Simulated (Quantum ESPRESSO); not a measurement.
# Complex bands of CsGeF3 (cubic perovskite type) under compression and tension, part 2 of 4

Wanted: energy, gap and decay constants of CsGeF3 (cubic perovskite type) over a range of lattice constants.

Quantum ESPRESSO 7.5; plane-wave DFT, PBE, GBRV ultrasoft pseudopotentials.

So far: The starting structure; Self-consistent run, a = 4.276 Å.

The structure was built from a prototype and need not be the compound's stable phase.

**3. Complex band structure, a = 4.276 Å**

Level of this step: complex band structure by pwcond; plane-wave DFT, PBE, GBRV ultrasoft pseudopotentials (Quantum ESPRESSO).

ikind = 0 solves one period of the crystal for all kz, real and complex, at each energy and k across. ewind and epsproj trim the two-dimensional plane-wave basis; nz1 sets the subslabs.

The input, a0.cbs.in:

```
&inputcond
  outdir = './out'
  prefixl = 'a0.scf'
  band_file = 'a0.cbs'
  ikind = 0
  ewind = 4.0
  epsproj = 1e-05
  nz1 = 7
  energy0 = 9.45
  denergy = -0.35
/
3
  0.00000000 0.00000000 1.00000000
  0.50000000 0.00000000 1.00000000
  0.50000000 0.50000000 1.00000000
31
```

Run with:

```sh
$ OMP_NUM_THREADS=1 mpirun -n 2 pwcond.x -in a0.cbs.in > a0.cbs.out
```

What it wrote:

```text
[banner, memory and clock lines left out]
Program PWCOND v.7.5 starts

          URL

     ./out/a0.scf.save/

     IMPORTANT: XC functional enforced from input :
     Exchange-correlation= PBE
                           (   1   4   3   4   0   0   0)
     Any further DFT definition will be discarded
     Please, verify this is what you really want

     Check: negative core charge=   -0.000001
     Reading collected, re-writing distributed wavefunctions

===== INPUT FILE containing the left lead =====

     GEOMETRY:

     lattice parameter (alat)  =       8.0805  a.u.
     the volume                =     527.6060 (a.u.)^3
     the cross section         =      65.2940 (a.u.)^2
     l of the unit cell        =       1.0000 (alat)
     number of atoms/cell      =            5
     number of atomic types    =            3

     crystal axes: (cart. coord. in units of alat)
               a(1) = (  1.0000  0.0000  0.0000 )
               a(2) = (  0.0000  1.0000  0.0000 )
               a(3) = (  0.0000  0.0000  1.0000 )

   Cartesian axes

     site n.     atom                  positions (alat units)
          1        Cs     tau(  1)=(  0.0000  0.0000  1.0000  )
          2        F      tau(  2)=(  0.5000  0.5000  1.0000  )
          3        Ge     tau(  3)=(  0.5000  0.5000  0.5000  )
          4        F      tau(  4)=(  0.5000  0.0000  0.5000  )
          5        F      tau(  5)=(  0.0000  0.5000  0.5000  )

     nr1s                      =           36
     nr2s                      =           36
     nr3s                      =           36
     nr1sx                     =           36
     nr2sx                     =           36
     nr3sx                     =           36
     nr1                       =           40
     nr2                       =           40
     nr3                       =           40
     nr1x                      =           40
     nr2x                      =           40
     nr3x                      =           40

 _______________________________
  Radii of nonlocal spheres:

     type       ibeta     ang. mom.          radius (alat units)
       Cs         1         0                    0.2867
       Cs         2         0                    0.2867
       Cs         3         1                    0.2867
       Cs         4         1                    0.2867
       Cs         5         2                    0.2867
       Cs         6         2                    0.2867
       F          1         0                    0.1747
       F          2         0                    0.1747
       F          3         1                    0.1747
       F          4         1                    0.1747
       Ge         1         0                    0.2501
       Ge         2         0                    0.2501
       Ge         3         1                    0.2501
       Ge         4         1                    0.2501
       Ge         5         2                    0.2501
       Ge         6         2                    0.2501
----- General information -----

----- Complex band structure calculation -----

     nrx                       =           36
     nry                       =           36
     nz1                       =            7

     energy0               =         9.4E+00
     denergy               =        -3.5E-01
     nenergy               =         31
     ecut2d                =         4.0E+01
     ewind                 =         4.0E+00
     epsproj               =         1.0E-05

     number of k_|| points=    3
                       cryst. coord.
        k(    1) = (   0.0000000   0.0000000), wk =   0.3333333
        k(    2) = (   0.5000000   0.0000000), wk =   0.3333333
        k(    3) = (   0.5000000   0.5000000), wk =   0.3333333
----- Information about left lead -----

     nocros                   =           26
     noins                    =           34
     norb                     =           86
     norbf                    =           86
     nrz                      =           36

      iorb      type   ibeta   ang. mom.   m       position (alat)
        1        1       1        0        1   taunew(   1)=(  0.0000  0.0000  0.0000)
        2        1       2        0        1   taunew(   2)=(  0.0000  0.0000  0.0000)
        3        1       3        1        1   taunew(   3)=(  0.0000  0.0000  0.0000)
        4        1       3        1        2   taunew(   4)=(  0.0000  0.0000  0.0000)
        5        1       3        1        3   taunew(   5)=(  0.0000  0.0000  0.0000)
        6        1       4        1        1   taunew(   6)=(  0.0000  0.0000  0.0000)
        7        1       4        1        2   taunew(   7)=(  0.0000  0.0000  0.0000)
        8        1       4        1        3   taunew(   8)=(  0.0000  0.0000  0.0000)
        9        1       5        2        1   taunew(   9)=(  0.0000  0.0000  0.0000)
       10        1       5        2        2   taunew(  10)=(  0.0000  0.0000  0.0000)
       11        1       5        2        3   taunew(  11)=(  0.0000  0.0000  0.0000)
       12        1       5        2        4   taunew(  12)=(  0.0000  0.0000  0.0000)
       13        1       5        2        5   taunew(  13)=(  0.0000  0.0000  0.0000)
       14        1       6        2        1   taunew(  14)=(  0.0000  0.0000  0.0000)
       15        1       6        2        2   taunew(  15)=(  0.0000  0.0000  0.0000)
       16        1       6        2        3   taunew(  16)=(  0.0000  0.0000  0.0000)
       17        1       6        2        4   taunew(  17)=(  0.0000  0.0000  0.0000)
       18        1       6        2        5   taunew(  18)=(  0.0000  0.0000  0.0000)
       19        2       1        0        1   taunew(  19)=(  0.5000  0.5000  0.0000)
       20        2       2        0        1   taunew(  20)=(  0.5000  0.5000  0.0000)
       21        2       3        1        1   taunew(  21)=(  0.5000  0.5000  0.0000)
       22        2       3        1        2   taunew(  22)=(  0.5000  0.5000  0.0000)
       23        2       3        1        3   taunew(  23)=(  0.5000  0.5000  0.0000)
       24        2       4        1        1   taunew(  24)=(  0.5000  0.5000  0.0000)
       25        2       4        1        2   taunew(  25)=(  0.5000  0.5000  0.0000)
       26        2       4        1        3   taunew(  26)=(  0.5000  0.5000  0.0000)
       27        3       1        0        1   taunew(  27)=(  0.5000  0.5000  0.5000)
       28        3       2        0        1   taunew(  28)=(  0.5000  0.5000  0.5000)
       29        3       3        1        1   taunew(  29)=(  0.5000  0.5000  0.5000)
       30        3       3        1        2   taunew(  30)=(  0.5000  0.5000  0.5000)
       31        3       3        1        3   taunew(  31)=(  0.5000  0.5000  0.5000)
       32        3       4        1        1   taunew(  32)=(  0.5000  0.5000  0.5000)
       33        3       4        1        2   taunew(  33)=(  0.5000  0.5000  0.5000)
       34        3       4        1        3   taunew(  34)=(  0.5000  0.5000  0.5000)
       35        3       5        2        1   taunew(  35)=(  0.5000  0.5000  0.5000)
       36        3       5        2        2   taunew(  36)=(  0.5000  0.5000  0.5000)
       37        3       5        2        3   taunew(  37)=(  0.5000  0.5000  0.5000)
       38        3       5        2        4   taunew(  38)=(  0.5000  0.5000  0.5000)
       39        3       5        2        5   taunew(  39)=(  0.5000  0.5000  0.5000)
       40        3       6        2        1   taunew(  40)=(  0.5000  0.5000  0.5000)
       41        3       6        2        2   taunew(  41)=(  0.5000  0.5000  0.5000)
       42        3       6        2        3   taunew(  42)=(  0.5000  0.5000  0.5000)
       43        3       6        2        4   taunew(  43)=(  0.5000  0.5000  0.5000)
       44        3       6        2        5   taunew(  44)=(  0.5000  0.5000  0.5000)
       45        2       1        0        1   taunew(  45)=(  0.5000  0.0000  0.5000)
       46        2       2        0        1   taunew(  46)=(  0.5000  0.0000  0.5000)
       47        2       3        1        1   taunew(  47)=(  0.5000  0.0000  0.5000)
       48        2       3        1        2   taunew(  48)=(  0.5000  0.0000  0.5000)
       49        2       3        1        3   taunew(  49)=(  0.5000  0.0000  0.5000)
       50        2       4        1        1   taunew(  50)=(  0.5000  0.0000  0.5000)
       51        2       4        1        2   taunew(  51)=(  0.5000  0.0000  0.5000)
       52        2       4        1        3   taunew(  52)=(  0.5000  0.0000  0.5000)
       53        2       1        0        1   taunew(  53)=(  0.0000  0.5000  0.5000)
       54        2       2        0        1   taunew(  54)=(  0.0000  0.5000  0.5000)
       55        2       3        1        1   taunew(  55)=(  0.0000  0.5000  0.5000)
       56        2       3        1        2   taunew(  56)=(  0.0000  0.5000  0.5000)
       57        2       3        1        3   taunew(  57)=(  0.0000  0.5000  0.5000)
       58        2       4        1        1   taunew(  58)=(  0.0000  0.5000  0.5000)
       59        2       4        1        2   taunew(  59)=(  0.0000  0.5000  0.5000)
       60        2       4        1        3   taunew(  60)=(  0.0000  0.5000  0.5000)
       61        1       1        0        1   taunew(  61)=(  0.0000  0.0000  1.0000)
       62        1       2        0        1   taunew(  62)=(  0.0000  0.0000  1.0000)
       63        1       3        1        1   taunew(  63)=(  0.0000  0.0000  1.0000)
       64        1       3        1        2   taunew(  64)=(  0.0000  0.0000  1.0000)
       65        1       3        1        3   taunew(  65)=(  0.0000  0.0000  1.0000)
       66        1       4        1        1   taunew(  66)=(  0.0000  0.0000  1.0000)
       67        1       4        1        2   taunew(  67)=(  0.0000  0.0000  1.0000)
       68        1       4        1        3   taunew(  68)=(  0.0000  0.0000  1.0000)
       69        1       5        2        1   taunew(  69)=(  0.0000  0.0000  1.0000)
       70        1       5        2        2   taunew(  70)=(  0.0000  0.0000  1.0000)
       71        1       5        2        3   taunew(  71)=(  0.0000  0.0000  1.0000)
       72        1       5        2        4   taunew(  72)=(  0.0000  0.0000  1.0000)
       73        1       5        2        5   taunew(  73)=(  0.0000  0.0000  1.0000)
       74        1       6        2        1   taunew(  74)=(  0.0000  0.0000  1.0000)
       75        1       6        2        2   taunew(  75)=(  0.0000  0.0000  1.0000)
       76        1       6        2        3   taunew(  76)=(  0.0000  0.0000  1.0000)
       77        1       6        2        4   taunew(  77)=(  0.0000  0.0000  1.0000)
       78        1       6        2        5   taunew(  78)=(  0.0000  0.0000  1.0000)
       79        2       1        0        1   taunew(  79)=(  0.5000  0.5000  1.0000)
       80        2       2        0        1   taunew(  80)=(  0.5000  0.5000  1.0000)
       81        2       3        1        1   taunew(  81)=(  0.5000  0.5000  1.0000)
       82        2       3        1        2   taunew(  82)=(  0.5000  0.5000  1.0000)
       83        2       3        1        3   taunew(  83)=(  0.5000  0.5000  1.0000)
       84        2       4        1        1   taunew(  84)=(  0.5000  0.5000  1.0000)
       85        2       4        1        2   taunew(  85)=(  0.5000  0.5000  1.0000)
       86        2       4        1        3   taunew(  86)=(  0.5000  0.5000  1.0000)
 ngper, shell number =          213          31
 ngper, n2d =          213         148
---  E-Ef =    9.4500000  k =    0.0000000   0.0000000
---  ie =          1  ik =          1
 Nchannels of the left tip =            1
 Right moving states:
   k1(2pi/a)   k2(2pi/a)   E-Ef (eV)
  -0.4040240  -0.0000000   9.4500000
 Left moving states:
   k1(2pi/a)   k2(2pi/a)   E-Ef (eV)
   0.4040240  -0.0000000   9.4500000

---  E-Ef =    9.1000000  k =    0.0000000   0.0000000
---  ie =          2  ik =          1
 Nchannels of the left tip =            0
 Right moving states:
   k1(2pi/a)   k2(2pi/a)   E-Ef (eV)
 Left moving states:
   k1(2pi/a)   k2(2pi/a)   E-Ef (eV)
[... further energies and points left out ...]
---  E-Ef =   -0.7000000  k =    0.5000000   0.5000000
---  ie =         30  ik =          3
 Nchannels of the left tip =            1
 Right moving states:
   k1(2pi/a)   k2(2pi/a)   E-Ef (eV)
   0.3327033  -0.0000000  -0.7000000
 Left moving states:
   k1(2pi/a)   k2(2pi/a)   E-Ef (eV)
  -0.3327033  -0.0000000  -0.7000000

---  E-Ef =   -1.0500000  k =    0.5000000   0.5000000
---  ie =         31  ik =          3
 Nchannels of the left tip =            1
 Right moving states:
   k1(2pi/a)   k2(2pi/a)   E-Ef (eV)
   0.2459127  -0.0000000  -1.0500000
 Left moving states:
   k1(2pi/a)   k2(2pi/a)   E-Ef (eV)
  -0.2459127  -0.0000000  -1.0500000

Note: The following floating-point exceptions are signalling: IEEE_UNDERFLOW_FLAG IEEE_DENORMAL
Note: The following floating-point exceptions are signalling: IEEE_UNDERFLOW_FLAG IEEE_DENORMAL
```

Wall time 95 s (2 MPI ranks of Intel Xeon 6975P-C (Granite Rapids), shared host); peak memory 0.19 GiB; 3.2 min of CPU time.

K across = (0, 0) in the cell's reciprocal vectors; values within 0.0025 1/Å of each other count once, columns are sorted by size at each energy, a dash where no further value was kept. Table of Im kz of the slowest decaying states by energy, zero at the highest filled level of the SCF mesh:

| energy (eV) | decay 1 (Å⁻¹) | decay 2 (Å⁻¹) | decay 3 (Å⁻¹) |
| --- | --- | --- | --- |
| -1.05 | 0.282 | 0.529 | 0.749 |
| -0.70 | 0.289 | 0.519 | 0.732 |
| 0.00 | 0.289 | 0.491 | 0.691 |
| 0.35 | 0.282 | 0.473 | 0.666 |
| 1.05 | 0.252 | 0.43 | 0.604 |
| 1.40 | 0.225 | 0.402 | 0.566 |
| 2.10 | 0.12 | 0.333 | 0.468 |
| 2.45 | 0.287 | 0.401 | 0.643 |
| 2.80 | 0.223 | 0.31 | 0.605 |
| 3.50 | 0.512 | 0.783 | 0.888 |
| 3.85 | 0.119 | 0.454 | 0.651 |
| 4.55 | 0.109 | 0.207 | 0.22 |
| 4.90 | 0.213 | 0.296 | 0.584 |
| 5.60 | 0.178 | 0.32 | 0.386 |
| 5.95 | 0.222 | 0.412 | 1.28 |
| 6.30 | 0.165 | 0.31 | 0.43 |
| 7.00 | 0.186 | 0.265 | 0.399 |
| 7.35 | 0.24 | 0.291 | 0.431 |
| 8.05 | 0.249 | 0.316 | 0.446 |
| 8.40 | 0.225 | 0.319 | 0.438 |
| 9.10 | 0.084 | 0.093 | 0.153 |
| 9.45 | 0.093 | 0.166 | 0.295 |

K across = (1/2, 0) in the cell's reciprocal vectors; values within 0.0025 1/Å of each other count once, columns are sorted by size at each energy, a dash where no further value was kept. Table of Im kz of the slowest decaying states by energy, zero at the highest filled level of the SCF mesh:

| energy (eV) | decay 1 (Å⁻¹) | decay 2 (Å⁻¹) | decay 3 (Å⁻¹) |
| --- | --- | --- | --- |
| -1.05 | 0.161 | 0.666 | 0.728 |
| -0.70 | 0.205 | 0.644 | 0.725 |
| -0.35 | 0.23 | 0.621 | 0.719 |
| 0.00 | 0.244 | 0.596 | 0.709 |
| 0.35 | 0.25 | 0.568 | 0.698 |
| 0.70 | 0.247 | 0.536 | 0.683 |
| 1.05 | 0.238 | 0.5 | 0.665 |
| 1.40 | 0.22 | 0.456 | 0.645 |
| 1.75 | 0.191 | 0.396 | 0.596 |
| 2.10 | 0.142 | 0.288 | 0.501 |
| 2.45 | 0.128 | 0.566 | 0.653 |
| 2.80 | 0.422 | 0.534 | 0.572 |
| 3.15 | 0.474 | 0.495 | 0.865 |
| 3.50 | 0.377 | 0.457 | 0.531 |
| 3.85 | 0.276 | 0.413 | 0.543 |
| 4.55 | 0.308 | 0.515 | 0.603 |
| 4.90 | 0.169 | 0.239 | 0.43 |
| 5.25 | 0.139 | 0.248 | 0.251 |
| 5.60 | 0.302 | 0.366 | 0.475 |
| 5.95 | 0.183 | 0.264 | 0.341 |
| 6.30 | 0.036 | 0.076 | 0.369 |
| 6.65 | 0.389 | 0.472 | 0.656 |
| 7.00 | 0.263 | 0.403 | 0.508 |
| 7.35 | 0.33 | 0.412 | 0.535 |
| 7.70 | 0.352 | 0.416 | 0.558 |
| 8.05 | 0.353 | 0.414 | 0.513 |
| 8.40 | 0.341 | 0.386 | 0.439 |
| 8.75 | 0.039 | 0.266 | 0.319 |
| 9.10 | 0.03 | 0.034 | 0.194 |
| 9.45 | 0.192 | 0.243 | 0.387 |

K across = (1/2, 1/2) in the cell's reciprocal vectors; values within 0.0025 1/Å of each other count once, columns are sorted by size at each energy, a dash where no further value was kept. The Im kz of the slowest decaying states by energy, zero at the highest filled level of the SCF mesh:

| energy (eV) | decay 1 (Å⁻¹) | decay 2 (Å⁻¹) | decay 3 (Å⁻¹) |
| --- | --- | --- | --- |
| -1.05 | 0.499 | 1.07 | 1.10 |
| -0.70 | 0.471 | 1.04 | 1.08 |
| 0.00 | 0.386 | 0.914 | 1.08 |
| 0.35 | 0.089 | 0.324 | 0.859 |
| 1.05 | 0.765 | 1.05 | 1.07 |
| 1.40 | 0.722 | 1.04 | 1.06 |
| 2.10 | 0.638 | 1.01 | 1.04 |
| 2.45 | 0.04 | 0.596 | 0.998 |
| 2.80 | 0.198 | 0.553 | 0.981 |
| 3.50 | 0.296 | 0.46 | 0.944 |
| 3.85 | 0.317 | 0.407 | 0.923 |
| 4.55 | 0.276 | 0.329 | 0.876 |
| 4.90 | 0.059 | 0.179 | 0.321 |
| 5.60 | 0.268 | 0.79 | 0.894 |
| 5.95 | 0.207 | 0.756 | 0.878 |
| 6.30 | 0.03 | 0.717 | 0.852 |
| 7.00 | 0.614 | 0.775 | 0.821 |
| 7.35 | 0.16 | 0.227 | 0.522 |
| 8.05 | 0.417 | 0.48 | 0.565 |
| 8.40 | 0.398 | 0.484 | 0.498 |
| 9.10 | 0.072 | 0.252 | 0.377 |
| 9.45 | 0.148 | 0.205 | 0.286 |

**4. Ground state, a = 4.413 Å**

The input, a1.scf.in:

```
&control
  prefix = 'a1.scf'
  outdir = './out'
  pseudo_dir = './pseudo'
  calculation = 'scf'
  tprnfor = .true.
/
&system
  ibrav = 0
  nat = 5
  ntyp = 3
  ecutwfc = 40
  ecutrho = 200
  occupations = 'fixed'
  nbnd = 26
/
&electrons
  conv_thr = 1e-09
  mixing_beta = 0.6
  electron_maxstep = 120
/
ATOMIC_SPECIES
  Cs  132.9055  cs_pbe_v1.uspp.F.UPF
  F   18.9984  f_pbe_v1.4.uspp.F.UPF
  Ge  72.6300  ge_pbe_v1.4.uspp.F.UPF
CELL_PARAMETERS angstrom
  4.41300000000000 0.00000000000000 0.00000000000000
  0.00000000000000 4.41300000000000 0.00000000000000
  0.00000000000000 0.00000000000000 4.41300000000000
ATOMIC_POSITIONS crystal
  Cs  0.000000000000 0.000000000000 0.000000000000
  F   0.500000000000 0.500000000000 0.000000000000
  Ge  0.500000000000 0.500000000000 0.500000000000
  F   0.500000000000 0.000000000000 0.500000000000
  F   0.000000000000 0.500000000000 0.500000000000
K_POINTS automatic
  6 6 6 0 0 0
```

Run with:

```sh
$ OMP_NUM_THREADS=1 mpirun -n 2 pw.x -nk 2 -in a1.scf.in > a1.scf.out
```

What it wrote:

```text
[banner, memory and clock lines left out]
Program PWSCF v.7.5 starts
[...]
Message from routine setup:
[...]
number of electrons       =        44.00
     number of Kohn-Sham states=           26
     kinetic-energy cutoff     =      40.0000  Ry
     charge density cutoff     =     200.0000  Ry
[...]
number of k points=    20
[...]
Dense  grid:    27633 G-vectors     FFT dimensions: (  40,  40,  40)
[...]
Starting wfcs are   34 randomized atomic wfcs
[...]
estimated scf accuracy    <       0.60175615 Ry
[...]
estimated scf accuracy    <       0.50737027 Ry
[...]
estimated scf accuracy    <       0.00396360 Ry
[...]
estimated scf accuracy    <       0.00025957 Ry
[...]
estimated scf accuracy    <       0.00001232 Ry
[...]
estimated scf accuracy    <       0.00000203 Ry
[...]
estimated scf accuracy    <       0.00000031 Ry
[...]
estimated scf accuracy    <       0.00000002 Ry
[...]
estimated scf accuracy    <          3.0E-09 Ry
[...]
highest occupied, lowest unoccupied level (ev):     7.6200    9.1908
!    total energy              =    -422.94115731 Ry
     estimated scf accuracy    <          4.5E-10 Ry
[...]
one-electron contribution =    -231.61434395 Ry
     hartree contribution      =     147.60604665 Ry
     xc contribution           =    -116.73782922 Ry
     ewald contribution        =    -222.19503079 Ry
     convergence has been achieved in  10 iterations
[...]
Total force =     0.000000     Total SCF correction =     0.000000
[...]
```

The job ended after 7.7 s (2 MPI ranks; peak memory 0.19 GiB; 15 s of CPU time).

Numbers from this step:

| Quantity | Value |
| --- | --- |
| free energy | -5754.4076 eV |
| valence top, on the run's zero | 7.620 eV |
| conduction bottom, on the run's zero | 9.191 eV |
| gap by band count | 1.571 eV |

(Continued in part 3 of 4.)

[Logs are printed without paths, hosts, clocks, repeated set-up lines and the standing remarks that a program may print on its own settings, such as how far it seeks lower states.]

[Hosts, paths, dates, database ids (printed as entryN), source tags and the programs' standing remarks are cut or masked in the printed files.]

[Maps of the electrostatic potential energy from the unnamed code leave out the sawtooth potential of an applied field or a dipole correction, so their vacuum need not be flat; planar profiles and work functions include it.]
